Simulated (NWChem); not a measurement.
System: CH₄ClFOSi; SMILES CO[SiH](F)Cl

```xyz
9

Si     0.2670    -0.0572     0.3814
F      1.7476     0.0924    -0.2850
Cl    -0.5003    -1.8908    -0.1228
O     -0.7587     1.0742    -0.2498
C     -0.6015     2.4759    -0.0743
H      0.4331     0.0709     1.8570
H      0.2755     2.8613    -0.6387
H     -0.4794     2.7539     0.9975
H     -1.5121     2.9773    -0.4579
```
Atoms are numbered in this order, from 1.

Results from NWChem. Structure relaxed at the PBE-D3(BJ)/def2-SVP level.

Task: Among these, which level gives the highest value of “orbital gap (eV)”?
A. TPSS/aug-pcseg-1
B. TPSS/def2-SVP
C. TPSS/pcseg-2
D. TPSS/STO-3G

Result: B, TPSS/def2-SVP. Values: TPSS/STO-3G 6.56; TPSS/aug-pcseg-1 6.98; TPSS/pcseg-2 7.33; TPSS/def2-SVP 7.78
